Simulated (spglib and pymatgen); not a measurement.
# Nd₃Ga₂: a form to analyse

The cell below is in an arbitrary setting: basis, origin, orientation and order of atoms are not standard.

```yaml
crystal:
  lattice:
    - [0.64352, 11.84382, 1.83377]
    - [-8.44760, -6.31804, 4.49319]
    - [-5.52974, -13.82191, 12.65691]
  atoms:
    - { symbol: Ga, position: [0.86380, 0.29529, 0.60307] }
    - { symbol: Ga, position: [0.74900, 0.06569, 0.21787] }
    - { symbol: Ga, position: [0.24900, 0.06569, 0.71787] }
    - { symbol: Ga, position: [0.49900, 0.06569, 0.96787] }
    - { symbol: Ga, position: [0.99900, 0.06569, 0.46787] }
    - { symbol: Ga, position: [0.36592, 0.42653, 0.33479] }
    - { symbol: Ga, position: [0.13420, 0.29529, 0.10307] }
    - { symbol: Ga, position: [0.22676, 0.42653, 0.83479] }
    - { symbol: Ga, position: [0.36380, 0.83609, 0.33267] }
    - { symbol: Ga, position: [0.72676, 0.70485, 0.69563] }
    - { symbol: Ga, position: [0.63208, 0.42653, 0.24011] }
    - { symbol: Ga, position: [0.27124, 0.70485, 0.60095] }
    - { symbol: Ga, position: [0.63420, 0.83609, 0.83267] }
    - { symbol: Ga, position: [0.77124, 0.42653, 0.74011] }
    - { symbol: Ga, position: [0.86592, 0.70485, 0.19563] }
    - { symbol: Ga, position: [0.13208, 0.70485, 0.10095] }
    - { symbol: Nd, position: [0.81476, 0.46345, 0.15309] }
    - { symbol: Nd, position: [0.58198, 0.92901, 0.92031] }
    - { symbol: Nd, position: [0.91602, 0.20237, 0.51543] }
    - { symbol: Nd, position: [0.59858, 0.06569, 0.56745] }
    - { symbol: Nd, position: [0.91352, 0.73665, 0.88239] }
    - { symbol: Nd, position: [0.45144, 0.46345, 0.65309] }
    - { symbol: Nd, position: [0.31378, 0.92901, 0.65211] }
    - { symbol: Nd, position: [0.89942, 0.06569, 0.86829] }
    - { symbol: Nd, position: [0.95144, 0.66793, 0.55085] }
    - { symbol: Nd, position: [0.41602, 0.92901, 0.15211] }
    - { symbol: Nd, position: [0.54656, 0.46345, 0.88489] }
    - { symbol: Nd, position: [0.08448, 0.73665, 0.38239] }
    - { symbol: Nd, position: [0.68324, 0.66793, 0.28265] }
    - { symbol: Nd, position: [0.58448, 0.39473, 0.55335] }
    - { symbol: Nd, position: [0.41352, 0.39473, 0.05335] }
    - { symbol: Nd, position: [0.39942, 0.06569, 0.36829] }
    - { symbol: Nd, position: [0.18324, 0.46345, 0.38489] }
    - { symbol: Nd, position: [0.04656, 0.66793, 0.78265] }
    - { symbol: Nd, position: [0.31476, 0.66793, 0.05085] }
    - { symbol: Nd, position: [0.09858, 0.06569, 0.06745] }
    - { symbol: Nd, position: [0.18422, 0.20237, 0.78363] }
    - { symbol: Nd, position: [0.68422, 0.92901, 0.42031] }
    - { symbol: Nd, position: [0.08198, 0.20237, 0.28363] }
    - { symbol: Nd, position: [0.81378, 0.20237, 0.01543] }
```

**Question.** Find the space group, the conventional cell and the occupied Wyckoff positions.

**Answer.** Tetragonal, point group 4/mmm, Pearson symbol tI80; the primitive cell holds 40 atoms. Sites, in one of the equivalent choices of origin:

Space group I4/mcm (No. 140); a = 12.0022 Å, b = 12.0022 Å, c = 15.4197 Å, α = 90.00°, β = 90.00°, γ = 90.00°

```json
[
 {"atom": "Nd", "site": "8g", "symmetry": "2.mm", "x": "0.0000", "y": "0.5000", "z": "0.1504"},
 {"atom": "Nd", "site": "8h", "symmetry": "m.2m", "x": "0.3355", "y": "0.1645", "z": "0.0000"},
 {"atom": "Nd", "site": "32m", "symmetry": "1", "x": "0.0683", "y": "0.1989", "z": "0.1341"},
 {"atom": "Ga", "site": "4a", "symmetry": "422", "x": "0.0000", "y": "0.0000", "z": "0.2500"},
 {"atom": "Ga", "site": "4c", "symmetry": "4/m..", "x": "0.0000", "y": "0.0000", "z": "0.0000"},
 {"atom": "Ga", "site": "8h", "symmetry": "m.2m", "x": "0.1148", "y": "0.3852", "z": "0.0000"},
 {"atom": "Ga", "site": "16l", "symmetry": "..m", "x": "0.3196", "y": "0.1804", "z": "0.2027"}
]
```

Coordinates from mp-1203103 of the Materials Project (computed, not measured). (spglib and pymatgen; tolerance 0.01 Å.)
